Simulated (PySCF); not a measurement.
C5H6O2, SMILES C=CO[C@@H]1C=CO1.

The structure is a stationary point at ωB97X-D3(BJ)/def2-SVP. The structure was generated by enumeration; whether it is a known compound was not checked. One conformer was computed; it need not be the lowest.

Level of theory: TDA-LC-ωPBE/def2-SVPD (PySCF 2.14.0).

Vertical excitations. Gas-phase values at a fixed geometry.

List the lowest excited states. (Estimate from the structure and the level; the computed values follow.)


| state | energy (eV) | λ (nm) | f | main pairs |
|---|---|---|---|---|
| S1 | 6.60 | 188 | 0.124 | HOMO→LUMO 84 % |
| S2 | 7.41 | 167 | 0.025 | HOMO→LUMO+1 67 % |
| S3 | 7.51 | 165 | 0.027 | HOMO−1→LUMO 52 %, HOMO−1→LUMO+3 20 %, HOMO−1→LUMO+2 9 % |
| S4 | 7.57 | 164 | 0.246 | HOMO−1→LUMO+2 35 %, HOMO−1→LUMO+1 19 %, HOMO−1→LUMO+3 9 %, HOMO→LUMO+3 8 % |
| S5 | 7.70 | 161 | 0.132 | HOMO→LUMO+2 16 %, HOMO−1→LUMO+2 16 %, HOMO→LUMO+4 13 %, HOMO→LUMO+3 11 % |
| S6 | 7.95 | 156 | 0.027 | HOMO−1→LUMO 27 %, HOMO−1→LUMO+2 21 %, HOMO−1→LUMO+3 15 %, HOMO−3→LUMO 13 % |
| S7 | 8.07 | 154 | 0.017 | HOMO→LUMO+5 40 %, HOMO→LUMO+3 13 %, HOMO→LUMO+2 13 %, HOMO→LUMO+6 11 % |
| S8 | 8.31 | 149 | 0.035 | HOMO−1→LUMO+4 43 %, HOMO−1→LUMO+5 23 %, HOMO−2→LUMO 10 % |
| S9 | 8.38 | 148 | 0.027 | HOMO−2→LUMO 55 %, HOMO−4→LUMO 10 % |
| S10 | 8.52 | 146 | 0.007 | HOMO→LUMO+4 42 %, HOMO→LUMO+2 19 %, HOMO→LUMO+6 14 %, HOMO→LUMO+3 11 % |
| T1 | 3.72 | 334 | 0 | HOMO→LUMO 81 % |
| T2 | 4.22 | 294 | 0 | HOMO−1→LUMO+2 63 %, HOMO−1→LUMO+1 14 % |
| T3 | 7.16 | 173 | 0 | HOMO→LUMO+1 34 %, HOMO→LUMO+7 13 %, HOMO→LUMO+2 12 %, HOMO→LUMO+8 7 % |
| T4 | 7.29 | 170 | 0 | HOMO−1→LUMO 53 %, HOMO−1→LUMO+3 18 % |
Triplets are in the Tamm–Dancoff approximation.
